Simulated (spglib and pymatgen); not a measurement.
Simulated powder pattern, Cu Kα1, λ = 1.54056 Å (kinematic, ideal powder, no thermal factors, no anomalous dispersion; the 14 strongest lines at most, above 1 %, up to 2θ = 90°):

| 2θ (°) | I/Imax (%) |
|---|---|
| 13.52 | 35 |
| 25.60 | 50 |
| 27.23 | 16 |
| 29.06 | 64 |
| 37.72 | 100 |
| 45.14 | 77 |
| 49.28 | 36 |
| 53.52 | 13 |
| 60.24 | 24 |
| 62.87 | 15 |
| 69.03 | 12 |
| 77.93 | 14 |
| 78.36 | 21 |
| 86.38 | 14 |

Pick the candidate that matches the pattern.
A) MgGeP2, I-42d (No. 122), a = b = 5.7593 Å, c = 10.6241 Å, α = β = γ = 90.00°
B) K4ZnP2, R-3m, hexagonal axes (No. 166), a = b = 5.6362 Å, c = 26.0891 Å, α = β = 90.00°, γ = 120.00°
C) Mg2P2O7, C2/m (No. 12), a = 6.4403 Å, b = 8.2769 Å, c = 4.4980 Å, α = γ = 90.00°, β = 103.53°
D) Mg2ZnP2, P3m1 (No. 156), a = b = 4.0141 Å, c = 6.5439 Å, α = β = 90.00°, γ = 120.00°

D, Mg2ZnP2, P3m1 (No. 156), a = b = 4.0141 Å, c = 6.5439 Å, α = β = 90.00°, γ = 120.00°

Other candidates: MgGeP2, DFT-relaxed, Materials Project mp-34903; K4ZnP2, DFT-relaxed, Materials Project mp-11719; Mg2P2O7, DFT-relaxed, Materials Project mp-5427.

Structure: Materials Project mp-1222129, relaxed with DFT. By spglib and pymatgen, symprec 0.01 Å.
